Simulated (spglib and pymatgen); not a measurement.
# MnSe in P6₃/mmc

Space group P6₃/mmc (No. 194); a = b = 3.859 Å, c = 5.972 Å, α = β = 90.00°, γ = 120.00°

```csv
atom,site,symmetry,x,y,z
Mn,2a,-3m.,0.0000,0.0000,0.0000
Se,2d,-6m2,0.6667,0.3333,0.2500
```

**Question.** Describe the stacking of atomic layers parallel to (100) and the surface mesh of an ideal cut.

**Answer.** Surface mesh 3.859 Å × 5.972 Å, angle 90.0°, area 23.05 Å². The stacking repeats (up to a lateral shift) every 3.342 Å. Layers (atoms within 0.1 Å grouped), per mesh:

```json
[
 {"layer": "1", "height (Å)": "0.00", "atoms": "Se", "gap to next (Å)": "1.11"},
 {"layer": "2", "height (Å)": "1.11", "atoms": "Se", "gap to next (Å)": "1.11"},
 {"layer": "3", "height (Å)": "2.23", "atoms": "Mn2", "gap to next (Å)": "1.11"}
]
```

Coordinates from mp-10204 of the Materials Project (computed, not measured). Analysis: spglib and pymatgen, 0.01 Å.
